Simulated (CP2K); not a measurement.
CP2K run on AlRu (Pm, 2 atoms in the cell): self-consistent single point.

Level of theory: PBE, GPW, DZVP-MOLOPT-SR-GTH basis, GTH-PBE potentials (GTH_POTENTIALS) (CP2K 2026.2).

The change in words: atoms moved at random. Reference geometry:
```
AlRu
1.0
    2.98250     0.00000     0.00000
    0.00000     2.98250     0.00000
    0.00000     0.00000     2.98250
Al Ru
1 1
Cartesian
  0.00000   0.00000   0.00000
  1.49125   1.49125   1.49125
```

Reference input (self-consistent single point, DFT PBE, GPW, DZVP-MOLOPT-SR-GTH basis, GTH-PBE potentials (GTH_POTENTIALS)): CUTOFF = 500 Ry; REL_CUTOFF = 40 Ry; SMEAR/METHOD = GAUSSIAN; SIGMA = 0.05 eV; KPOINTS/SCHEME = MONKHORST-PACK 11 11 11; XC_FUNCTIONAL = PBE; Al/BASIS_SET = DZVP-MOLOPT-SR-GTH-q3; Al/POTENTIAL = GTH-PBE-q3; Ru/BASIS_SET = DZVP-MOLOPT-SR-GTH-q16; Ru/POTENTIAL = GTH-PBE-q16; METHOD = GPW; EPS_DEFAULT = 1e-10. This run's input differs from it in these lines:

```diff
@@ -69,4 +69,4 @@
       SCALED
-      Al       0.00000000     0.00000000     0.00000000
-      Ru       0.50000000     0.50000000     0.50000000
+      Al      -0.00731400    -0.00299200     0.00005500
+      Ru       0.50731400     0.50299200     0.49994500
     &END COORD
```

Output, abridged:

```
 SCF WAVEFUNCTION OPTIMIZATION

  Step     Update method      Time    Convergence         Total energy    Change
     1 NoMix/Diag. 0.30E+00      -     1.40555276       -97.4714910383 -9.75E+01
     2 Broy./Diag. 0.30E+00      -     0.10298013       -98.4375406202 -9.66E-01
     3 Broy./Diag. 0.30E+00      -     0.00696943       -97.0061035232  1.43E+00
     4 Broy./Diag. 0.30E+00      -     0.01336828       -96.8402119732  1.66E-01
     5 Broy./Diag. 0.30E+00      -     0.00128985       -96.8260958338  1.41E-02
     6 Broy./Diag. 0.30E+00      -     0.00145504       -96.8303621005 -4.27E-03
   [... 3 lines left out ...]
    10 Broy./Diag. 0.30E+00      -     0.00000130       -96.8312368266  2.82E-05
    11 Broy./Diag. 0.30E+00      -     0.00000124       -96.8312311318  5.69E-06
    12 Broy./Diag. 0.30E+00      -     0.00000015       -96.8312298963  1.24E-06
    13 Broy./Diag. 0.30E+00      -     0.00000002       -96.8312300350 -1.39E-07
  *** SCF run converged in    13 steps ***

  Overlap energy of the core charge distribution:               0.00000000000043
  Self energy of the core charge distribution:               -173.58670210085620
  Core Hamiltonian energy:                                     40.66095598998423
  Hartree energy:                                              47.13074557341506
  Exchange-correlation energy:                                -11.03612342876958
  Smearing free energy correction:                             -0.00010606872620
  Fermi energy:                                                 0.48245844875098

  Total energy:                                               -96.83123003495400
  Total energy (extrapolated to sigma->0):                    -96.83117700059090

   [... lines left out ...]

 STRESS| Analytical stress tensor [bar]
 STRESS|                        x                   y                   z
 STRESS|      x        4.40610389809E+04   1.28184589429E+03  -2.35934952599E+01
 STRESS|      y        1.28184589429E+03   4.56185960325E+04  -9.71313678008E+00
 STRESS|      z       -2.35934952599E+01  -9.71313678008E+00   4.59345199827E+04
 STRESS| 1/3 Trace                                             4.52047183320E+04
```

The run converged in 13 iterations. Against the reference run the free energy goes up by 4.6 meV/atom, the pressure goes from 4.35 to 4.52 GPa and the largest force goes from 0.000 to 0.389 eV/Å.

The starting cell comes from a database of computed structures (which also holds hypothetical and non-ambient phases and stackings), without a prior relaxation at this level. For this run, on top of that: atoms moved at random. Spin polarisation is off. Values carry the incompleteness of an atom-centred basis. With a pressure of about 5 GPa the cell is away from its equilibrium volume at this level.

Cost on one core of a shared machine: roughly 4 min.
